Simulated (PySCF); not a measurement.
Input file for PySCF: R-M06-2X/def2-TZVPP on CH6BFSi (SMILES CB(F)[SiH3]), a point of a torsion scan.

```python
from pyscf import gto, dft

mol = gto.M(
    atom='''
    C     1.56714847    0.20240229   -0.15729166
    B     0.24402809   -0.31418505    0.53617571
    F     0.42502261   -1.03123614    1.63970076
    Si   -1.60039338   -0.01637038   -0.12349386
    H     2.12979887   -0.64607453   -0.55027292
    H     2.22848116    0.68256022    0.56411050
    H     1.39995618    0.89356152   -0.97858336
    H    -2.64442830   -0.21582302    0.88841843
    H    -1.93413637   -0.91950312   -1.23550628
    H    -1.79503893    1.34264548   -0.64902088
    ''',
    basis='def2-tzvpp',
    charge=0, spin=0, verbose=4, max_memory=1800)
mf = dft.RKS(mol, xc='m062x').density_fit(auxbasis='def2-universal-jkfit')
mf.grids.level = 4
mf.conv_tol = 1e-9
mf.max_cycle = 150
mf.kernel()
mf.dip_moment()
```

Output:

```
PySCF version 2.14.0

[INPUT] verbose = 4
[INPUT] num. atoms = 10
[INPUT] num. electrons = 40
[INPUT] charge = 0
[INPUT] spin (= nelec alpha-beta = 2S) = 0
[INPUT] symmetry False subgroup None
[INPUT] Mole.unit = angstrom
[INPUT] Symbol           X                Y                Z      unit          X                Y                Z       unit  Magmom
[INPUT]  1 C      1.567148470000   0.202402290000  -0.157291660000 AA    2.961481404831   0.382484895085  -0.297238159078 Bohr   0.0
[INPUT]  2 B      0.244028090000  -0.314185050000   0.536175710000 AA    0.461146256801  -0.593723696933   1.013225246544 Bohr   0.0
[INPUT]  3 F      0.425022610000  -1.031236140000   1.639700760000 AA    0.803176329648  -1.948753874354   3.098585362641 Bohr   0.0
[INPUT]  4 Si    -1.600393380000  -0.016370380000  -0.123493860000 AA   -3.024305179767  -0.030935534755  -0.233369573465 Bohr   0.0
[INPUT]  5 H      2.129798870000  -0.646074530000  -0.550272920000 AA    4.024736564708  -1.220903917757  -1.039865112565 Bohr   0.0
[INPUT]  6 H      2.228481160000   0.682560220000   0.564110500000 AA    4.211219066153   1.289851879323   1.066014348991 Bohr   0.0
[INPUT]  7 H      1.399956180000   0.893561520000  -0.978583360000 AA    2.645533766592   1.688586548250  -1.849254540457 Bohr   0.0
[INPUT]  8 H     -2.644428300000  -0.215823020000   0.888418430000 AA   -4.997245243049  -0.407846399177   1.678867516716 Bohr   0.0
[INPUT]  9 H     -1.934136370000  -0.919503120000  -1.235506280000 AA   -3.654988026860  -1.737609067483  -2.334768494380 Bohr   0.0
[INPUT] 10 H     -1.795038930000   1.342645480000  -0.649020880000 AA   -3.392131960632   2.537232239585  -1.226471712324 Bohr   0.0

nuclear repulsion = 145.722199760525
number of shells = 83
number of NR pGTOs = 297
number of NR cGTOs = 219
basis = def2-tzvpp
ecp = {}


******** <class 'pyscf.df.df_jk.DFRKS'> ********
method = DFRKS
initial guess = minao
damping factor = 0
level_shift factor = 0
DIIS = <class 'pyscf.scf.diis.CDIIS'>
diis_start_cycle = 1
diis_space = 8
diis_damp = 0
SCF conv_tol = 1e-09
SCF conv_tol_grad = None
SCF max_cycles = 150
direct_scf = False
XC library pyscf.dft.libxc version 7.1.2
    S. Lehtola, C. Steigemann, M. J. T. Oliveira, and M. A. L. Marques,  SoftwareX 7, 1–5 (2018)
XC functionals = m062x
    Y. Zhao and D. G. Truhlar,  Theor. Chem. Acc. 120, 215 (2008)
    Y. Zhao and D. G. Truhlar,  Theor. Chem. Acc. 120, 215 (2008)
radial grids:
    Treutler-Ahlrichs [JCP 102, 346 (1995); DOI:10.1063/1.469408] (M4) radial grids

becke partition: Becke, JCP 88, 2547 (1988); DOI:10.1063/1.454033
pruning grids: <function nwchem_prune>
grids dens level: 4
symmetrized grids: False
atomic radii adjust function: <function treutler_atomic_radii_adjust>
small_rho_cutoff = 0
Set gradient conv threshold to 3.16228e-05
Initial guess from minao.
tot grids = 208720
******** <class 'pyscf.df.df.DF'> ********
auxbasis = def2-universal-jkfit
init E= -456.065175707278
  HOMO = -0.30874709378476  LUMO = -0.0751183404518727  gap/eV = 6.35736
cycle= 1 E= -455.883540081944  delta_E= 0.182  |g|= 0.465  |ddm|= 2.13
  HOMO = -0.325972007279134  LUMO = -0.0236714048870539  gap/eV = 8.22602
cycle= 2 E= -455.886427366541  delta_E= -0.00289  |g|= 0.527  |ddm|= 0.537
  HOMO = -0.342197842830396  LUMO = -0.0205702174575606  gap/eV = 8.75193
cycle= 3 E= -455.927515661708  delta_E= -0.0411  |g|= 0.0469  |ddm|= 0.256
  HOMO = -0.344790282968526  LUMO = -0.018985514390792  gap/eV = 8.86560
cycle= 4 E= -455.927869695741  delta_E= -0.000354  |g|= 0.0257  |ddm|= 0.0428
  HOMO = -0.344038359119027  LUMO = -0.018264382439213  gap/eV = 8.86476
cycle= 5 E= -455.928022560316  delta_E= -0.000153  |g|= 0.00357  |ddm|= 0.0179
  HOMO = -0.3444219626956  LUMO = -0.0184119751337875  gap/eV = 8.87118
cycle= 6 E= -455.928026138071  delta_E= -3.58e-06  |g|= 0.000605  |ddm|= 0.00392
  HOMO = -0.344331243376196  LUMO = -0.0182992240101854  gap/eV = 8.87178
cycle= 7 E= -455.928026290726  delta_E= -1.53e-07  |g|= 0.000166  |ddm|= 0.000883
  HOMO = -0.344377447365601  LUMO = -0.0183347918265753  gap/eV = 8.87207
cycle= 8 E= -455.928026299191  delta_E= -8.47e-09  |g|= 5.18e-05  |ddm|= 0.000252
  HOMO = -0.344367859889197  LUMO = -0.0183231352184805  gap/eV = 8.87213
cycle= 9 E= -455.928026300128  delta_E= -9.37e-10  |g|= 7.46e-06  |ddm|= 5.98e-05
  HOMO = -0.34436871326847  LUMO = -0.0183241435589494  gap/eV = 8.87212
Extra cycle  E= -455.928026300149  delta_E= -2.07e-11  |g|= 3.81e-06  |ddm|= 1.09e-05
converged SCF energy = -455.928026300149
Dipole moment(X, Y, Z, Debye):  0.80268,  0.50015, -0.71815
```

The run converged.

Cost: about 50 core-seconds (a rough figure).
